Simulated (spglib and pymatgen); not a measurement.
```
Al4Ge2W3
1.0
    2.41151    -4.17969     0.00000
    2.41151     4.17969     0.00000
   -0.02297     0.00000     6.69107
Al Ge W
4 2 3
Direct
  0.84784   0.15216   0.50000
  0.64854   0.82406   0.16937
  0.17594   0.35146   0.83063
  0.18056   0.81944   0.50000
  0.30302   0.15430   0.17055
  0.84570   0.69698   0.82945
  0.96829   0.48435   0.15900
  0.51565   0.03171   0.84100
  0.51407   0.48593   0.50000
```

Problem. Give the reciprocal lattice vectors (with 2π) and the volume of the Brillouin zone.

Solution. rows in 1/Å:
```
 1.3027  -0.7516   0.0045
 1.3027   0.7516   0.0045
 0.0000   0.0000   0.9390
```

Zone volume 1.839 Å⁻³.

Problem. How many irreducible k-points remain of a Γ-centred 6×6×4 mesh, with time reversal?

Solution. 47 of 144.

Coordinates from mp-1228701 of the Materials Project (computed, not measured). Analysis: spglib and pymatgen, 0.01 Å.
